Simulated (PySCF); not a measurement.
Gas-phase reaction: 2 SnHF3 + 2 SnF3 ⇌ 3 SnF4 + SnH2

Energies from PySCF, thermal terms from the rigid-rotor harmonic-oscillator model, ideal gas at 1 bar. † marks an energy on the PBE0/def2-TZVP geometry and frequencies; other levels use their own. MP2 freezes the core. Open shells (unrestricted): SnF3 (multiplicity 2); the rest are closed-shell singlets. Sn: scalar-relativistic def2 core potential, no spin-orbit coupling. SnHF3, SnF3, SnH2: computed as isolated molecules; such fragments, hydroxides, amides, oligomers or adducts are transient or little studied in the gas. MP2 isn't extrapolated to the basis-set limit; its ΔH°(298 K) is -7.5 kJ in def2-SVP and -9.2 kJ in def2-TZVPP. The harmonic model lacks anharmonicity and excited electronic states, which grow with temperature; levels with a mode under 35 cm⁻¹ are left out.

| level | ΔE electronic, kJ | ΔH°(298 K), kJ | ΔS°(298 K), J/K | ΔG°(2000 K), kJ |
|---|---|---|---|---|
| BLYP/def2-TZVP† | 55 | 52 | -54 | 156 |
| HF/def2-TZVP† | 38 | 35 | -54 | 140 |
| MP2/def2-TZVPP† | -6 | -9 | -54 | 96 |
| PBE/def2-SVP | 49 | 46 | -52 | 147 |
| PBE/def2-TZVP† | 50 | 47 | -54 | 152 |
| PBE0/def2-QZVP† | 32 | 29 | -54 | 134 |
| PBE0/def2-SVP† | 40 | 36 | -54 | 141 |
| PBE0/def2-TZVP | 32 | 29 | -54 | 134 |
| r2SCAN/def2-TZVP† | 49 | 46 | -54 | 150 |
| LDA/def2-TZVP† | 50 | 47 | -54 | 151 |
| ωB97X-V/def2-TZVP† | 15 | 11 | -54 | 116 |
ΔH° is lowest at MP2/def2-TZVPP† and highest at BLYP/def2-TZVP†. No reference value is set beside these.
